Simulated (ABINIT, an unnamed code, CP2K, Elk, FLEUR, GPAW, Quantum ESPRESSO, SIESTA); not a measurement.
## MgTe (F-43m, 2 atoms in the cell) computed with different codes at matched settings

Self-consistent single point.

```yaml
crystal:
  lattice:
    - [0.00000, 3.21000, 3.21000]
    - [3.21000, 0.00000, 3.21000]
    - [3.21000, 3.21000, 0.00000]
  atoms:
    - { symbol: Mg, position: [0.00000, 0.00000, 0.00000] }
    - { symbol: Te, position: [0.25000, 0.25000, 0.25000] }
```

All programs got the same cell, k-point mesh and kind of occupations (in the unnamed code's words: kpoints.mp_grid.grid = 7 7 7; scf.occupations.method = fermi_dirac; scf.occupations.width = 0.05 eV); potentials, basis and cutoffs are each program's usual ones.

```csv
code,model,pressure (GPa),gap on the mesh (eV),k-points,cutoff
ABINIT,"PBE, norm-conserving pseudopotentials (PseudoDojo nc-sr-05 PBE standard)",1.53,2.498,20,42 Ha
GPAW,"PBE, GPAW PAW datasets PBE (gpaw-data 1.0.1)",1.48,2.524,20,800 eV
Elk,"PBE, all-electron FP-LAPW, Elk's shipped species files, APW+lo basis with extra local orbitals",–,2.507,30,rgkmax 7.5
SIESTA,"GGA PBE, numerical atomic orbitals DZP, PseudoDojo PBE standard norm-conserving potentials (rewritten from UPF to PSML)",2.45,2.691,172,grid 300 Ry
unnamed code,"PBE, default PAW files",1.52,2.512,20,default
CP2K,"PBE, GPW, DZVP-MOLOPT-SR-GTH basis, GTH-PBE potentials (GTH_POTENTIALS)",2.45,2.329,172,grid 1000 Ry
FLEUR,"PBE, all-electron FLAPW (FLEUR), scalar-relativistic valence",–,2.506,30,Kmax 4 1/bohr
Quantum ESPRESSO,"PBE, SSSP 1.1.2 precision (PBE) pseudopotentials",1.50,2.512,20,50 Ry
```

A dash marks a value that a program does not give, or that is left out as unsure.

Gaps are read on the mesh.

The spread over the programs that give each value: pressure within 0.97 GPa; gap on the mesh within 0.362 eV.

The starting cell has typed, rounded lattice constants, without a prior relaxation at this level. On the unnamed code's run: Spin-orbit coupling is off.

Q: Why do the programs differ, and what cannot be compared?

A: Differences of this kind can come from the potentials, where these differ, and from what each basis and cutoff leave unconverged. The valence holds different numbers of electrons (ABINIT 26, GPAW 16, SIESTA 26, the unnamed code 26, CP2K 16, FLEUR 32, Quantum ESPRESSO 16). The zero of total energies and Fermi levels follows the potentials and each program's conventions, so they are not compared here. SIESTA and CP2K use small atom-centred bases, whose incompleteness enters pressures, forces and empty levels differently from a plane-wave cutoff. Elk and FLEUR treat all electrons, but the usual bases taken here (sphere radii, linearisation, local orbitals, empty states) were not tested for convergence, so the values are no reference for the others. The unnamed code's pressure is given at a fixed set of plane waves, as the other plane-wave codes print theirs. The programs reduce the same mesh by symmetry to different extents, which changes the work and not the result. In the gap, SIESTA (by 0.179) and CP2K (by 0.183) lie more than 0.12 eV from the median of the plane-wave programs.

Keys are those of the unnamed code.
